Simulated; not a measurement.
The structure below was handed to an optimiser as a first guess. Al(Me)2(NH3) (intended: bonds 2 Al–C, 1 Al–N, 6 C–H, 3 H–N), torsions set: C2-Al1-C6-H7 = 90 deg, C2-Al1-N10-H11 = 60 deg.

```xyz
13

Al     0.6323     0.1579     0.8371
C      1.3462     1.0200    -0.8728
H      2.2414     0.5112    -1.2486
H      1.6479     2.0571    -0.6990
H      0.6405     1.0555    -1.7126
C     -1.3046     0.5626     1.3396
H     -2.0401    -0.1384     0.9271
H     -1.6320     1.5671     1.0405
H     -1.4355     0.5257     2.4258
N      0.0105    -1.6074    -0.3611
H      0.8919    -1.9273    -0.7520
H     -0.6278    -1.4264    -1.1282
H     -0.3709    -2.3572     0.2044
```
Charge 0, spin multiplicity 2.

Level of theory: PBE0/def2-TZVP, unrestricted.

After 20 energy evaluations the energy has fallen by 0.226 eV and the intended bonds are there. The end point (Cs): minimum. The set torsions now read 46, 61°.

Final geometry:
```xyz
13

Al     0.5529     0.1245     0.6532
C      1.2504     1.0724    -0.9479
H      2.1549     0.6158    -1.3627
H      1.5094     2.1076    -0.7029
H      0.5020     1.1178    -1.7507
C     -1.2692     0.6214     1.2708
H     -1.9806     0.6736     0.4354
H     -1.2632     1.6113     1.7388
H     -1.6794    -0.0707     2.0134
N      0.1121    -1.7254    -0.2234
H      0.9483    -2.1498    -0.6113
H     -0.5673    -1.6298    -0.9750
H     -0.2703    -2.3682     0.4625
```

At the end point <S²> = 0.75. Bonds are judged by distance (1.2 times the sum of covalent radii, 1.32 for bridging hydrogen, 1.5 where pieces are held stiffly; atoms across a flat four-ring of two O, N, S or halogen bridges, and doubly bridged s-block atoms, are not joined).
